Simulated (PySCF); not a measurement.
Gas-phase reaction: 3 CH3F + 2 CF3 → CH3CF3 + 3 CH2F2

Method: PySCF energies plus ideal-gas RRHO corrections (1 bar). † marks an energy on the PBE0/def2-TZVP geometry and frequencies. MP2 freezes the core. Open shells (unrestricted): CF3 (multiplicity 2); the rest are closed-shell singlets. MP2 isn't extrapolated to the basis-set limit.

ωB97X-V/def2-TZVP† gives ΔH°(298 K) = -458 kJ.

Q: What do MP2/def2-SVP†, PBE0/def2-SVP†, MP2/def2-TZVPP† give?

A: MP2/def2-SVP†: -462 kJ; PBE0/def2-SVP†: -450 kJ; MP2/def2-TZVPP†: -472 kJ. For scale, ΔH°(298 K) is -458 kJ at this level, -468 kJ at ωB97M-V/def2-TZVP†, and runs from -504 to -346 kJ over the 20 levels computed.
